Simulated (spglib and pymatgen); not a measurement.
Film: Ti2Sn, P6₃/mmc (No. 194), a = b = 4.7353 Å, c = 5.6189 Å, α = β = 90.00°, γ = 120.00°.

Substrate: Ge, Fd-3m, origin choice 1 (No. 227), a = b = c = 5.6749 Å, α = β = γ = 90.00°; face (110).

Q: Find a small coincidence cell for low-index faces of Ti2Sn on Ge (110), and its misfit.

A: This is not unique; one that fits is lattice matching after Zur and McGill, cells up to 250 Å², about 3 % in length and 1 % in angle, strain as put on the film; geometry alone, chemistry at the interface ignored.

```
film face  film meshes  substrate meshes  area (Å²)  side 1 (Å)  side 2 (Å)  angle (°)  strain 1 (%)  strain 2 (%)
---------  -----------  ----------------  ---------  ----------  ----------  ---------  ------------  ------------
(001)                7                 6      136.6        8.03       17.49       76.7          -2.2          +2.4
(100)                5                 6      136.6        5.67       24.08       90.0          +1.0          +1.7
(110)                1                 2       45.5        5.67        8.03       90.0          +1.0          -2.2
(101)             none                 –          –           –           –          –             –             –
```

Ge: Structure: Materials Project mp-32, relaxed with DFT.

The structure is the DFT-relaxed one (GGA, GGA+U or r2SCAN) of Materials Project entry mp-30875. (spglib and pymatgen; tolerance 0.01 Å.)
